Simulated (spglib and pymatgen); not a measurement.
Space group I4/mmm (No. 139); a = b = 3.957 Å, c = 14.478 Å, α = β = γ = 90.00°

```tsv
atom	site	symmetry	x	y	z
La	2a	4/mmm	0.0000	0.0000	0.0000
I	4e	4mm	0.0000	0.0000	0.3687
```

Question: How many optical modes are there at Γ, of which symmetry, and which show in IR and Raman spectra?

Answer: Point group 4/mmm, 3 atoms in the primitive cell, 9 modes. Γ = A1g + Eg + 2A2u + 2Eu. Acoustic: A2u + Eu. IR active: A2u + Eu. Raman active: A1g + Eg. Silent: none. (Labels as in phonopy's character tables, standard setting.)

Question: Can this crystal be polar, piezoelectric or chiral, and how many independent tensor components has it?

Answer: 
| Item | Value |
|---|---|
| Point group | 4/mmm |
| Centre of inversion | yes |
| Chiral (Sohncke) group | no |
| Spontaneous polarisation | forbidden |
| Dielectric tensor | 2 independent; non-zero ε11, ε22, ε33 |
| Piezoelectric tensor | all zero |
| Elastic tensor | 6 independent; non-zero C11, C12, C13, C22, C23, C33, C44, C55, C66 |

(Cartesian frame: a along x, b in the xy plane; Voigt indices.)

Structure: Materials Project mp-23194, relaxed with DFT. Worked out with spglib and pymatgen to 0.01 Å.
